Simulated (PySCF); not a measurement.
Gas-phase reaction: 2 GeS + 3 SF₃ ⇌ 2 GeF₂ + 5 SF

Method: PySCF energies plus ideal-gas RRHO corrections (1 bar). S°(298 K) at PBE0/def2-TZVP differs from the NASA 1993 table for SF₃ (+10 J/mol/K); whether the harmonic model or the table's entry is off was not settled. † marks an energy on the PBE0/def2-TZVP geometry and frequencies; other levels use their own. CCSD(T) freezes the core. 6-31G* has spherical d functions here. Open shells (unrestricted): SF₃ (multiplicity 2), SF (multiplicity 2, electronic degeneracy 4); the rest are closed-shell singlets. Spin-orbit splitting is ignored; it lowers the true energy and changes the entropy of SF. B3LYP is the form with VWN-RPA correlation. Ge: all electrons, no relativistic terms. CCSD(T) isn't extrapolated to the basis-set limit; its ΔH°(298 K) is -106.0 kJ in def2-SVP and 42.1 kJ in def2-TZVPP. The harmonic model lacks anharmonicity and excited electronic states, which grow with temperature; levels with a mode under 35 cm⁻¹ are left out. Warning, large T1 diagnostic: GeS (CCSD(T)/def2-SVP†).

ΔH° and ΔS° at 298 K: B3LYP/6-31G* 32 kJ, 320 J/K; B3LYP/def2-TZVP† 78 kJ, 319 J/K; BLYP/def2-TZVP† 128 kJ, 319 J/K; CCSD(T)/def2-SVP† -106 kJ, 319 J/K; CCSD(T)/def2-TZVPP† 42 kJ, 319 J/K.

With the heat capacities included, give log10 K (1 bar) at 600, 800, 1000, 1600, 2500 K from B3LYP/6-31G*, B3LYP/def2-TZVP†, BLYP/def2-TZVP†, CCSD(T)/def2-SVP†, CCSD(T)/def2-TZVPP†.


```
T (K)  B3LYP/6-31G*  B3LYP/def2-TZVP†  BLYP/def2-TZVP†  CCSD(T)/def2-SVP†  CCSD(T)/def2-TZVPP†
-----  ------------  ----------------  ---------------  -----------------  -------------------
600            13.8               9.8              5.5               25.8                 12.9
800            14.4              11.4              8.1               23.4                 13.7
1000           14.7              12.3              9.7               21.9                 14.2
1600           15.0              13.5             11.9               19.5                 14.7
2500           15.0              14.1             13.0               17.9                 14.8
```
